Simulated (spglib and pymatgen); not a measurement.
Space group Cm (No. 8); a = 13.3104 Å, b = 4.0146 Å, c = 5.6926 Å, α = γ = 90.00°, β = 115.30°

```
atom  site  symmetry       x       y       z
----  ----  --------  ------  ------  ------
Zn      2a         m  0.1637  0.5000  0.6646
Ga      2a         m  0.3356  0.0000  0.3249
Cu      2a         m  0.0002  0.0000  0.0064
Se      2a         m  0.4996  0.0000  0.2434
Se      2a         m  0.1645  0.0000  0.9213
Se      2a         m  0.3365  0.5000  0.5892
```

Decompose the zone-centre vibrations into irreducible representations and say which are IR or Raman active.

Point group m, 6 atoms in the primitive cell, 18 modes. Γ = 12A' + 6A''. Acoustic: 2A' + A''. IR active: 10A' + 5A''. Raman active: 10A' + 5A''. Silent: none. (Labels as in phonopy's character tables, standard setting.)

The structure is the DFT-relaxed one (GGA, GGA+U or r2SCAN) of Materials Project entry mp-1215574. Analysis: spglib and pymatgen, 0.01 Å.
